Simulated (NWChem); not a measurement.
```json
[
 {"": "A", "SMILES": "C=COB(F)F", "formula": "C2H3BF2O", "geometry optimised at": "B3LYP/6-31G* (spherical d)"},
 {"": "B", "SMILES": "N[SiH2]O[SiH3]", "formula": "Si2NH7O", "geometry optimised at": "B3LYP/6-31G* (spherical d)"},
 {"": "C", "SMILES": "N[Si@H](O)[SiH3]", "formula": "Si2NH7O", "geometry optimised at": "B3LYP/6-31G* (spherical d)"},
 {"": "D", "SMILES": "FC[Si](F)(N)N", "formula": "CH6F2N2Si", "geometry optimised at": "B3LYP/6-31G* (spherical d)"}
]
```

Q: Rank by dipole moment, lowest first, as NWChem gives it at B3LYP/def2-TZVP. Flexible species stand in one conformer each, which need not be the lowest.

A: C (0.52 D), B (1.41 D), A (1.76 D), D (2.67 D)
